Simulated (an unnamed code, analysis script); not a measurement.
# Collinear and non-collinear states of a linear Fe chain, spacing 2.202 Å, part 2 of 2

Do the moments of a linear Fe chain, spacing 2.202 Å prefer to cant? Several patterns are started on spinors.

unnamed code; PBE with U = 2 eV on Fe d, PAW set soft_2.

So far, largest spin moment in the atom's sphere (μB): step 2 (the collinear state) 2.95.

In doubt: warnings of the run leave room for a lower electronic state (steps 6, 7), so energies may not be the lowest and differences between runs may mislead.

### Step 4. Start: ferro

Level of this step: unnamed-code DFT on spinors from a typed pattern of moment directions; PBE+U, PAW default (unnamed code).

The parallel pattern comes first.

Input file input.yaml:

```yaml
crystal:
  lattice:
    - [12.0, 0.0, 0.0]
    - [0.0, 12.0, 0.0]
    - [0.0, 0.0, 6.606]
  atoms:
    - { symbol: Fe, position: [0.5, 0.5, 0.0], spin: 2.97, spin_axis: [0.0, 0.0, 1.0] }
    - { symbol: Fe, position: [0.5, 0.5, 0.3333333333], spin: 2.97, spin_axis: [0.0, 0.0, 1.0] }
    - { symbol: Fe, position: [0.5, 0.5, 0.6666666667], spin: 2.97, spin_axis: [0.0, 0.0, 1.0] }
kpoints:
  mp_grid: { grid: [1, 1, 14] }
hamiltonian:
  xc: pbe
  hubbard: { sites: [{ species: Fe, l: d, u_eff: 2.0 }] }
scf:
  occupations: { method: fermi_dirac, width: 0.05 }
  max_iter: 120
  convergence: { dr2_threshold: 1.0e-08 }
basis:
  ecutwfc: 420.0
magnetization:
  noncollinear: true
```

The run is started by

```sh
> dft run input.yaml --threads 4 --pin off --max-ram 8192MiB --backend cpu --events-out ev --progress --plain --runs-dir out
```

Numbers of over 12 decimals in the logs are rounded to 6 here.

What it wrote:

```text
[...]
this run first makes a single point of its starting geometry on two collinear spin channels, or without spin where it has no moments, for its own SCFs to start from. `scf.lower_state_search: off` leaves that single point out
Crystal: 3 atoms, lattice volume = 951.264 Å³
Basis set: ecut = 420 eV, 18503 PW (Γ)
Bands: 35, of which v1, the nominal top of the filled ones, is band 24 counted from 1 (23 counted from 0)
Symmetry: 48 space group operations
[...]
k-points: 8 of 14
[...]
Starting moments: Σ|m| = 8.91 μB on 3 of 3 sites
[...]
SCF iter   1: F=—  HF=-13430.061792 eV  |F-HF|=—  |Δ(HF+E_count)|=         —  Δρ=1.94e-2 (↑1.94e-2 ↓1.85e-2)  dr2=1.20e1  dr2_m=7.01e-1  M=9.304 μB ∫|m|=9.331 μB  β_m=1.00  ethr=3.10e-3  ⟨swp⟩=1.0  Hψ=3209  notcnv=0
[...]
SCF iter  19: F=-13429.196191 eV  HF=-13429.196191 eV  |F-HF|=1.02e-10  |Δ(HF+E_count)|=   3.15e-9  Δρ=2.47e-7 (↑2.06e-7 ↓2.47e-7)  dr2=7.14e-10  dr2_m=2.89e-10  M=9.959 μB ∫|m|=10.054 μB  ethr=2.08e-11  ⟨swp⟩=1.6  Hψ=1564  notcnv=0
SCF 1 converged in 19 iterations: F = -13429.196191 eV  dr2 = 7.14e-10
[...]
Symmetry: 24 space group operations
[...]
SCF iter   1: F=—  HF=-13428.092480 eV  |F-HF|=—  |Δ(HF+E_count)|=         —  Δρ=7.06e-3 (↑3.66e-4 ↓7.06e-3)  dr2=1.31e-1  dr2_m=1.10e-1  M=10.127 μB ∫|m|=10.232 μB  ethr=2.08e-6  ⟨swp⟩=1.0  Hψ=4396  notcnv=0
[...]
SCF iter  15: F=-13429.196191 eV  HF=-13429.196191 eV  |F-HF|=3.64e-12  |Δ(HF+E_count)|=  3.64e-12  Δρ=9.92e-11 (↑9.92e-11 ↓7.14e-11)  dr2=1.48e-16  dr2_m=2.52e-18  M=9.959 μB ∫|m|=10.054 μB  ethr=1.00e-12  ⟨swp⟩=1.0  Hψ=1184  notcnv=0
SCF 2 converged in 15 iterations: F = -13429.196191 eV  dr2 = 1.48e-16
SCF iter   1: F=—  HF=-13428.092480 eV  |F-HF|=—  |Δ(HF+E_count)|=         —  Δρ=7.06e-3 (↑3.66e-4 ↓7.06e-3)  dr2=1.31e-1  dr2_m=1.10e-1  M=10.127 μB ∫|m|=10.231 μB  ethr=2.08e-6  ⟨swp⟩=1.0  Hψ=4397  notcnv=0
[...]
SCF iter  16: F=-13429.196191 eV  HF=-13429.196191 eV  |F-HF|=7.28e-12  |Δ(HF+E_count)|=  3.64e-12  Δρ=7.95e-11 (↑7.95e-11 ↓5.43e-11)  dr2=9.17e-17  dr2_m=1.80e-18  M=9.959 μB ∫|m|=10.054 μB  ethr=1.00e-12  ⟨swp⟩=1.0  Hψ=1184  notcnv=0
SCF 3 converged in 16 iterations: F = -13429.196191 eV  dr2 = 9.17e-17
Symmetry: 12 space group operations
[...]
SCF iter   9: F=-13429.479355 eV  HF=-13429.479355 eV  |F-HF|=1.93e-10  |Δ(HF+E_count)|=  3.64e-12  Δρ=1.40e-7 (↑1.40e-7 ↓7.68e-8)  dr2=1.51e-10  dr2_m=2.70e-11  M=10.053 μB ∫|m|=10.113 μB  ethr=1.00e-12  ⟨swp⟩=1.1  Hψ=1580  notcnv=0
SCF 4 converged in 9 iterations: F = -13429.479355 eV  dr2 = 1.51e-10
[...]
SCF iter   2: F=-13429.479355 eV  HF=-13429.479355 eV  |F-HF|=1.46e-11  |Δ(HF+E_count)|=  4.00e-11  Δρ=7.11e-8 (↑3.65e-8 ↓7.11e-8)  dr2=3.58e-11  dr2_m=1.76e-11  M=10.053 μB ∫|m|=10.113 μB  ethr=1.00e-12  ⟨swp⟩=2.1  Hψ=1012  notcnv=0
SCF 5 converged in 2 iterations: F = -13429.479355 eV  dr2 = 3.58e-11
Symmetry: 16 space group operations
[...]
SCF iter   4: F=—  HF=-13429.285709 eV  |F-HF|=—  |Δ(HF+E_count)|=   1.65e-3  Δρ=4.59e-5 (↑3.94e-5 ↓4.59e-5)  dr2=2.90e-5  dr2_m=7.65e-6  M=10.139 μB ∫|m|=10.247 μB  ethr=2.08e-6  ⟨swp⟩=1.0  Hψ=1444  notcnv=0
Symmetry: 6 space group operations
[...]
SCF iter   4: F=—  HF=-13429.479295 eV  |F-HF|=—  |Δ(HF+E_count)|=   1.60e-5  Δρ=2.38e-5 (↑1.51e-5 ↓2.38e-5)  dr2=4.05e-6  dr2_m=2.35e-6  M=10.056 μB ∫|m|=10.115 μB  ethr=2.08e-6  ⟨swp⟩=1.0  Hψ=1292  notcnv=0
Bands: 58, of which v1, the nominal top of the filled ones, is band 48 counted from 1 (47 counted from 0)
Symmetry: 6 space group operations + 6 with time reversal
[...]
SCF iter   1: F=—  HF=-13429.479233 eV  |F-HF|=—  |Δ(HF+E_count)|=         —  Δρ=1.22e-6  dr2=2.98e-9  dr2_m=2.16e-10  ethr=2.26e-6  |M|=1.01e1 ∫|m|=1.01e1 μB  |m|>n=7.1e-2 m-floor=0.0e0 τ_xc=7.2e-47  β_m=0.30  ⟨swp⟩=3.1  Hψ=2824  notcnv=0
eigensolver tolerance schedule: the retry pair's looser diagonalisation over-reported the residual by 364805.35 of it (diagonalisation noise at an unbounded share of the residual, at the tolerance the schedule requests for it); recorded, not acted on — ethr = c·dr2/N_el stays at c = 1.0e-1
[...]
spin=Noncollinear: Resta preconditioning applied to the charge; magnetization (m_x, m_y, m_z) channels mix plain (no charge-response kernel on spin).
SCF iter   2: F=—  HF=-13429.479355 eV  |F-HF|=—  |Δ(HF+E_count)|=   1.22e-4  Δρ=7.06e-7  dr2=1.90e-9  dr2_m=2.55e-11  ethr=6.20e-12  |M|=1.01e1 ∫|m|=1.01e1 μB  |m|>n=7.1e-2 m-floor=0.0e0 τ_xc=6.9e-47  β_m=0.24  ⟨swp⟩=9.9  Hψ=2236  notcnv=0
SCF iter   3: F=-13429.479355 eV  HF=-13429.479355 eV  |F-HF|=2.27e-10  |Δ(HF+E_count)|=  3.62e-10  Δρ=3.76e-7  dr2=3.47e-10  dr2_m=1.84e-11  ethr=3.97e-12  |M|=1.01e1 ∫|m|=1.01e1 μB  |m|>n=7.1e-2 m-floor=0.0e0 τ_xc=6.7e-47  ⟨swp⟩=1.0  Hψ=1140  notcnv=0
SCF 6 converged in 3 iterations: F = -13429.479355 eV  dr2 = 3.47e-10
[...]
SCF converged after 3 iterations
Stability not checked: this state was not tested for a lower state beside it, because this non-collinear magnet's GGA is evaluated by the locally collinear projection, under which the energy is not smooth in the magnetisation (locally_collinear_gga; see scf.lower_state_search)
Magnetization: |M| = 10.0534 μB,  M = (+0.0000, +0.0000, +10.0534) μB
Absolute magnetization: 10.1125 μB (∫|m|, with the PAW one-centre terms)
Moment direction: held on its axis by an average over the rotations of spin about it
  site 0: m = (+0.0000, +0.0000, +2.9703) μB, |m| = 2.9703 μB  (R = 0.91 Å)
  site 1: m = (+0.0000, +0.0000, +2.9703) μB, |m| = 2.9703 μB  (R = 0.91 Å)
  site 2: m = (+0.0000, +0.0000, +2.9703) μB, |m| = 2.9703 μB  (R = 0.91 Å)
Free energy (F): -13429.479355 eV
[...]
Internal energy: -13429.468856 eV  (E = F + TS)
E sigma→0 (E₀):  -13429.474105 eV
Entropy (-TS):   -0.010499 eV (-3.500 meV/atom)
Fermi energy:    -2.912550 eV
[...]
--- Hubbard shell moments (per corrected site; Tr N, ν in electrons; μ in μ_B) ---
  shell 0: Tr N=6.6452  μ_S=(+0.0000, -0.0000, +3.2716)  μ_L=(+0.0000, -0.0000, +0.0000)  μ=(+0.0000, -0.0000, +3.2716)  ν=0.0000 along (+0.000, +0.000, +1.000)
[...]
--- Band table (eV; the first three rows and the last of 8) ---
  k-point 0: bands = [... 20 lower, -54.5507, -54.5262, -54.5262, -53.8794, -8.8645, -7.5987, -7.5600, -7.3068, ... 30 higher]
  k-point 1: bands = [... 20 lower, -54.5573, -54.5447, -54.4692, -53.8844, -8.8406, -7.5953, -7.5564, -7.4024, ... 30 higher]
  k-point 2: bands = [... 20 lower, -54.5642, -54.5394, -54.4085, -53.8990, -8.7691, -7.5854, -7.5459, -7.4997, ... 30 higher]
  k-point 7: bands = [... 20 lower, -54.5993, -54.5263, -54.0979, -54.0979, -7.8059, -7.8059, -7.7472, -7.6922, ... 30 higher]
Occupation matrices written to <dir>
```

Elapsed: 5.9 min, on 4 threads of Arm Neoverse V2, shared host; peak memory 3 GiB; 23 min of CPU time.

It ends ferromagnetic; the largest site carries 2.97 μB.

Spin moment in the atom's sphere by atom:

| atom | x (μB) | y (μB) | z (μB) | size |
| --- | --- | --- | --- | --- |
| Fe1 | 0.00 | 0.00 | 2.97 | 2.97 |
| Fe2 | 0.00 | 0.00 | 2.97 | 2.97 |
| Fe3 | 0.00 | 0.00 | 2.97 | 2.97 |

### Step 5. Start: umbrella

A symmetric pattern; a run keeps it where it is stationary.

input.yaml, the sections that differ from step 4:

```yaml
crystal:
  lattice:
    - [12.0, 0.0, 0.0]
    - [0.0, 12.0, 0.0]
    - [0.0, 0.0, 6.606]
  atoms:
    - { symbol: Fe, position: [0.5, 0.5, 0.0], spin: 2.97, spin_axis: [0.894427, 0.0, 0.447214] }
    - { symbol: Fe, position: [0.5, 0.5, 0.3333333333], spin: 2.97, spin_axis: [-0.447214, 0.774597, 0.447214] }
    - { symbol: Fe, position: [0.5, 0.5, 0.6666666667], spin: 2.97, spin_axis: [-0.447214, -0.774597, 0.447214] }
output:
  write_density: true
  write_potential: true
  elf: true
  volumetric_format: npy
# kpoints, hamiltonian, scf, basis, magnetization: as in step 4
```

What it wrote:

```text
[...]
Crystal: 3 atoms, lattice volume = 951.264 Å³
Basis set: ecut = 420 eV, 18503 PW (Γ)
Bands: 58, of which v1, the nominal top of the filled ones, is band 48 counted from 1 (47 counted from 0)
Symmetry: 1 space group operations + 1 with time reversal
[...]
k-points: 14
[...]
Starting moments: Σ|m| = 8.91 μB on 3 of 3 sites
[...]
k-point 1: bands = [... 44 lower, -4.3963, -3.9956, -3.4625, -2.7016, -2.3978, -2.2975, -2.2505, -2.0229, ... 6 higher]
  k-point 2: bands = [... 44 lower, -4.2317, -3.9747, -3.9214, -3.1724, -2.2849, -2.2744, -1.9540, -1.9234, ... 6 higher]
  k-point 13: bands = [... 44 lower, -4.3963, -3.9956, -3.4625, -2.7016, -2.3978, -2.2975, -2.2505, -2.0229, ... 6 higher]
Occupation matrices written to <dir>
[key lines of the parts left out:]
SCF converged after 102 iterations
Magnetization: |M| = 10.0534 μB,  M = (+0.0619, +0.0000, +10.0532) μB
Free energy (F): -13429.479355 eV
Fermi energy:    -2.912565 eV
```

Wall time 11 min (4 threads); peak memory 3.8 GiB; 45 min of CPU time.

It ends ferromagnetic; the largest site carries 2.97 μB.

Spin moment in the atom's sphere by atom:

| atom | x (μB) | y (μB) | z (μB) | size |
| --- | --- | --- | --- | --- |
| Fe1 | 0.02 | 0.00 | 2.97 | 2.97 |
| Fe2 | 0.02 | 0.00 | 2.97 | 2.97 |
| Fe3 | 0.02 | 0.00 | 2.97 | 2.97 |

### Step 6. Start: random 1

Random directions favour no pattern, so the moments can find one that was not thought of.

input.yaml, the sections that differ from step 5:

```yaml
crystal:
  lattice:
    - [12.0, 0.0, 0.0]
    - [0.0, 12.0, 0.0]
    - [0.0, 0.0, 6.606]
  atoms:
    - { symbol: Fe, position: [0.5, 0.5, 0.0], spin: 2.97, spin_axis: [-0.477646, 0.845222, 0.239698] }
    - { symbol: Fe, position: [0.5, 0.5, 0.3333333333], spin: 2.97, spin_axis: [-0.195941, -0.977646, -0.076256] }
    - { symbol: Fe, position: [0.5, 0.5, 0.6666666667], spin: 2.97, spin_axis: [-0.875135, -0.074417, -0.478123] }
# kpoints, hamiltonian, scf, basis, magnetization: as in step 5
# output: removed
```

What it wrote:

```text
[...]
Crystal: 3 atoms, lattice volume = 951.264 Å³
Basis set: ecut = 420 eV, 18503 PW (Γ)
Bands: 58, of which v1, the nominal top of the filled ones, is band 48 counted from 1 (47 counted from 0)
Symmetry: 1 space group operations
[...]
k-points: 14
[...]
Starting moments: Σ|m| = 8.91 μB on 3 of 3 sites
[...]
shell 1: Tr N=6.6751  μ_S=(-1.7668, -2.4647, -0.9391)  μ_L=(-0.0000, +0.0000, +0.0000)  μ=(-1.7668, -2.4647, -0.9391)  ν=0.0889 along (-0.529, -0.796, -0.293)
  shell 2: Tr N=6.6184  μ_S=(-3.1518, -0.3709, -0.8271)  μ_L=(+0.0000, +0.0000, +0.0000)  μ=(-3.1518, -0.3709, -0.8271)  ν=0.0000 along (-0.961, -0.113, -0.252)
Occupation matrices written to <dir>
[key lines of the parts left out:]
SCF converged after 120 iterations
Magnetization: |M| = 7.8824 μB,  M = (-7.5755, -0.8913, -1.9872) μB
Free energy (F): -13429.353180 eV
Fermi energy:    -2.924510 eV
```

Run time: 9.4 min. Hardware: 4 threads; peak memory 3.3 GiB; 37 min of CPU time.

It ends coplanar with net moment; the largest site carries 2.97 μB.

Spin moment in the atom's sphere by atom:

| atom | x (μB) | y (μB) | z (μB) | size |
| --- | --- | --- | --- | --- |
| Fe1 | -2.27 | 1.77 | -0.16 | 2.88 |
| Fe2 | -1.62 | -2.23 | -0.85 | 2.88 |
| Fe3 | -2.85 | -0.34 | -0.75 | 2.97 |

### Step 7. Start: random 2

input.yaml, the sections that differ from step 6:

```yaml
crystal:
  lattice:
    - [12.0, 0.0, 0.0]
    - [0.0, 12.0, 0.0]
    - [0.0, 0.0, 6.606]
  atoms:
    - { symbol: Fe, position: [0.5, 0.5, 0.0], spin: 2.97, spin_axis: [0.007361, 0.051283, 0.998657] }
    - { symbol: Fe, position: [0.5, 0.5, 0.3333333333], spin: 2.97, spin_axis: [-0.2352, -0.966809, -0.099801] }
    - { symbol: Fe, position: [0.5, 0.5, 0.6666666667], spin: 2.97, spin_axis: [0.392456, 0.357737, 0.84735] }
# kpoints, hamiltonian, scf, basis, magnetization: as in step 6
```

What it wrote:

```text
[...]
Crystal: 3 atoms, lattice volume = 951.264 Å³
Basis set: ecut = 420 eV, 18503 PW (Γ)
Bands: 58, of which v1, the nominal top of the filled ones, is band 48 counted from 1 (47 counted from 0)
Symmetry: 1 space group operations
[...]
k-points: 14
[...]
Starting moments: Σ|m| = 8.91 μB on 3 of 3 sites
[...]
shell 1: Tr N=6.6751  μ_S=(-0.7109, -2.8384, +1.2310)  μ_L=(-0.0000, -0.0000, -0.0000)  μ=(-0.7109, -2.8384, +1.2310)  ν=0.0889 along (-0.232, -0.905, +0.357)
  shell 2: Tr N=6.6751  μ_S=(+0.8316, +1.1279, +2.8485)  μ_L=(-0.0000, +0.0000, -0.0000)  μ=(+0.8316, +1.1279, +2.8485)  ν=0.0889 along (+0.269, +0.385, +0.883)
Occupation matrices written to <dir>
[key lines of the parts left out:]
SCF converged after 119 iterations
Magnetization: |M| = 7.8809 μB,  M = (+0.2154, -3.0458, +7.2653) μB
Free energy (F): -13429.353177 eV
Fermi energy:    -2.924548 eV
```

Run time: 9.6 min. Hardware: 4 threads; peak memory 3.3 GiB; 38 min of CPU time.

It ends coplanar with net moment; the largest site carries 2.97 μB.

Spin moment in the atom's sphere by atom:

| atom | x (μB) | y (μB) | z (μB) | size |
| --- | --- | --- | --- | --- |
| Fe1 | 0.08 | -1.15 | 2.74 | 2.97 |
| Fe2 | -0.64 | -2.57 | 1.13 | 2.88 |
| Fe3 | 0.75 | 1.01 | 2.59 | 2.88 |

### Step 8. Start: collinear ++-

input.yaml, the sections that differ from step 7:

```yaml
crystal:
  lattice:
    - [12.0, 0.0, 0.0]
    - [0.0, 12.0, 0.0]
    - [0.0, 0.0, 6.606]
  atoms:
    - { symbol: Fe, position: [0.5, 0.5, 0.0], spin: 2.97, spin_axis: [0.0, 0.0, 1.0] }
    - { symbol: Fe, position: [0.5, 0.5, 0.3333333333], spin: 2.97, spin_axis: [0.0, 0.0, 1.0] }
    - { symbol: Fe, position: [0.5, 0.5, 0.6666666667], spin: 2.97, spin_axis: [0.0, 0.0, -1.0] }
# kpoints, hamiltonian, scf, basis, magnetization: as in step 7
```

What it wrote:

```text
[...]
Crystal: 3 atoms, lattice volume = 951.264 Å³
Basis set: ecut = 420 eV, 18503 PW (Γ)
Bands: 35, of which v1, the nominal top of the filled ones, is band 24 counted from 1 (23 counted from 0)
Symmetry: 16 space group operations
[...]
k-points: 8 of 14
[...]
Starting moments: Σ|m| = 8.91 μB on 3 of 3 sites
[...]
k-point 1: bands = [... 20 lower, -54.3001, -54.2905, -54.2528, -54.1911, -8.4167, -7.5473, -7.5183, -7.4966, ... 30 higher]
  k-point 2: bands = [... 20 lower, -54.3053, -54.2908, -54.2531, -54.1911, -8.3681, -7.5482, -7.4983, -7.4609, ... 30 higher]
  k-point 7: bands = [... 20 lower, -54.3390, -54.2924, -54.2550, -54.1911, -8.0062, -7.5789, -7.5668, -7.4739, ... 30 higher]
Occupation matrices written to <dir>
[key lines of the parts left out:]
SCF converged after 3 iterations
Magnetization: |M| = 3.8669 μB,  M = (+0.0000, +0.0000, +3.8669) μB
Free energy (F): -13429.300233 eV
Fermi energy:    -3.066017 eV
```

It took 5.6 min on 4 threads; peak memory 3 GiB; 22 min of CPU time.

It ends ferrimagnetic; the largest site carries 2.96 μB.

### Step 9. Start: 120 degrees in the xy plane

input.yaml, the sections that differ from step 8:

```yaml
crystal:
  lattice:
    - [12.0, 0.0, 0.0]
    - [0.0, 12.0, 0.0]
    - [0.0, 0.0, 6.606]
  atoms:
    - { symbol: Fe, position: [0.5, 0.5, 0.0], spin: 2.97, spin_axis: [1.0, 0.0, 0.0] }
    - { symbol: Fe, position: [0.5, 0.5, 0.3333333333], spin: 2.97, spin_axis: [-0.5, 0.866025, 0.0] }
    - { symbol: Fe, position: [0.5, 0.5, 0.6666666667], spin: 2.97, spin_axis: [-0.5, -0.866025, 0.0] }
# kpoints, hamiltonian, scf, basis, magnetization: as in step 8
```

What it wrote:

```text
[...]
Crystal: 3 atoms, lattice volume = 951.264 Å³
Basis set: ecut = 420 eV, 18503 PW (Γ)
Bands: 58, of which v1, the nominal top of the filled ones, is band 48 counted from 1 (47 counted from 0)
Symmetry: 2 space group operations + 2 with time reversal
[...]
k-points: 8 of 14
[...]
Starting moments: Σ|m| = 8.91 μB on 3 of 3 sites
[...]
shell 1: Tr N=6.5810  μ_S=(-3.3170, -0.0021, +0.0000)  μ_L=(-0.0000, -0.0000, -0.0000)  μ=(-3.3170, -0.0021, -0.0000)  ν=0.0001 along (-1.000, -0.001, +0.000)
  shell 2: Tr N=6.5810  μ_S=(-3.3170, +0.0021, +0.0000)  μ_L=(-0.0000, +0.0000, -0.0000)  μ=(-3.3170, +0.0021, -0.0000)  ν=0.0001 along (-1.000, +0.001, -0.000)
Occupation matrices written to <dir>
[key lines of the parts left out:]
SCF converged after 73 iterations
Magnetization: |M| = 3.9156 μB,  M = (-3.9156, +0.0000, +0.0000) μB
Free energy (F): -13429.046317 eV
Fermi energy:    -2.946399 eV
```

Elapsed: 3.8 min, on 4 threads; peak memory 2.9 GiB; 15 min of CPU time.

It ends ferrimagnetic; the largest site carries 3.03 μB.

For the largest spin moment in the atom's sphere, step 8 gave 2.96 μB; this run, with other starting moments, gives 3.03 μB (+2 %).

### Step 10. The textures side by side

The last two columns average e·e over the pairs of the two nearest shells of magnetic atoms: 1 is parallel, −1 opposed.

The states reached:

| start | final state | energy (meV/magnetic atom) | net moment (μB/cell) | mean moment (μB) | least moment (μB) | typed angles to the first (deg) | final angles to the first (deg) | triple product of the first three | mean cosine, nearest magnetic neighbours | second shell |
| --- | --- | --- | --- | --- | --- | --- | --- | --- | --- | --- |
| ferro | ferromagnetic | 0 | 10.05 | 2.97 | 2.97 | 0 0 | 0 0 | 0 | 1 | 1 |
| umbrella | ferromagnetic | 0 | 10.05 | 2.97 | 2.97 | 102 102 | 0 0 | 0 | 1 | 1 |
| random 1 | coplanar with net moment | 42.06 | 7.882 | 2.91 | 2.881 | 139 76 | 91 46 | -2.00e-4 | 0.46 | 0.46 |
| random 2 | coplanar with net moment | 42.06 | 7.881 | 2.91 | 2.881 | 99 30 | 46 46 | 0 | 0.46 | 0.46 |
| collinear ++- | ferrimagnetic | 59.71 | 3.867 | 2.803 | 2.485 | 0 180 | 0 180 | 0 | -0.33 | -0.33 |
| 120 degrees in the xy plane | ferrimagnetic | 144.3 | 3.916 | 2.855 | 2.512 | 120 120 | 180 180 | 0 | -0.33 | -0.33 |

### Step 11. Summary of results

| Quantity | Value |
| --- | --- |
| lowest state found | ferromagnetic |
| mean cosine between nearest magnetic neighbours there | 1.0 |
| net moment of the lowest state | 10.1 μB a cell |
| mean moment in the lowest state | 2.97 μB |

**Reading.** The lowest state found is ferromagnetic, reached from the start «ferro», 42.1 meV a magnetic atom under the next one (coplanar with net moment). 2 of the 6 converged starts end within 0.1 meV of the lowest. 4 starts left the typed angles, so their energies belong to the state reached. Without spin–orbit coupling only the angles between moments count. Under a U each start can settle in its own orbital filling, which enters the ranking. Only the listed patterns were tried. The 6 spinor runs took 46 min of wall time, added up. The state has partly filled levels, and there a U can create or enlarge moments. Energies are free energies at a smearing of 0.05 eV, and with partly filled levels differences shift, at times strongly, as the smearing goes to zero. The cell was taken as built, with atoms unrelaxed.

[Logs and program files are shortened in this print: banners, set-up blocks, solver, clock and traceback lines can be left out without a mark of their own.]

[Logs are printed without paths, hosts, clocks, repeated set-up lines and the standing remarks that a program may print on its own settings, such as how far it seeks lower states.]

[Hosts, paths, dates, database ids (printed as entryN), source tags and the programs' standing remarks are cut or masked in the printed files.]
